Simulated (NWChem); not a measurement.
System: C2H7NSn, singlet; SMILES C[N]([SnH])C

```xyz
11

Sn     0.0214    -0.8802     0.0000
H     -1.7656    -0.9457     0.0000
N     -0.0002     1.1698     0.0000
C      1.2330     1.9153     0.0000
C     -1.1640     2.0182     0.0000
H      1.3172     2.5723    -0.8889
H      1.3172     2.5723     0.8889
H      2.1037     1.2411     0.0000
H     -1.1850     2.6811     0.8887
H     -1.1850     2.6811    -0.8887
H     -2.0841     1.4185     0.0000
```
Atoms are numbered in this order, from 1.

All runs: NWChem. Low-valent species are run as closed-shell singlets; no triplet was tried in these runs. Geometry: optimised at PBE0/def2-SVP (def2 core potentials past Kr). No frequency run checked for a minimum.

For level Hartree-Fock/STO-3G, non-relativistic:

```yaml
highest occupied level (eV): -5.22
orbital gap (eV): 10.28
dipole (D): 0.23
```

Problem. What are these values for level Hartree-Fock/3-21G, non-relativistic?

Solution. 
- highest occupied level (eV): -8.29
- orbital gap (eV): 9.07
- dipole (D): 0.72
